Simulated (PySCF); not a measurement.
Gas-phase reaction: 2 H₃SiSiCl₃ + 2 NH₃ → 2 SiH₃ + H₂ + 2 SiCl₃NH₂

Method: PySCF energies plus ideal-gas RRHO corrections (1 bar). † marks an energy on the PBE0/def2-TZVP geometry and frequencies; other levels use their own. MP2 and CCSD(T) freeze the core. 6-31G* has spherical d functions here. Open shells (unrestricted): SiH₃ (multiplicity 2); the rest are closed-shell singlets. B3LYP is the form with VWN-RPA correlation. H₃SiSiCl₃, SiCl₃NH₂: computed as isolated molecules; such fragments, hydroxides, amides, oligomers or adducts are transient or little studied in the gas. MP2 isn't extrapolated to the basis-set limit; its ΔH°(298 K) is 150.0 kJ in def2-SVP and 166.5 kJ in def2-TZVPP. CCSD(T) isn't extrapolated to the basis-set limit. The harmonic model lacks anharmonicity and excited electronic states, which grow with temperature; levels with a mode under 35 cm⁻¹ are left out. Internal rotation in H₃SiSiCl₃, SiCl₃NH₂ is treated as a harmonic vibration of one conformer, which makes the entropy rough.

| level | ΔE electronic, kJ | ΔH°(298 K), kJ | ΔS°(298 K), J/K | ΔG°(1800 K), kJ |
|---|---|---|---|---|
| B3LYP/6-31G* | 201 | 166 | 147 | -114 |
| B3LYP/def2-TZVP† | 202 | 168 | 146 | -108 |
| CCSD(T)/def2-SVP† | 200 | 166 | 146 | -111 |
| HF/6-31G* | 131 | 91 | 151 | -199 |
| HF/def2-TZVP† | 116 | 82 | 146 | -195 |
| M06-2X/def2-TZVP† | 182 | 148 | 146 | -128 |
| MP2/def2-SVP† | 184 | 150 | 146 | -126 |
| MP2/def2-TZVPP† | 200 | 166 | 146 | -110 |
| LDA/def2-TZVP† | 249 | 215 | 146 | -61 |
| ωB97M-V/def2-TZVP† | 214 | 180 | 146 | -97 |
ΔH° is lowest at HF/def2-TZVP† and highest at LDA/def2-TZVP†. No reference value is set beside these.
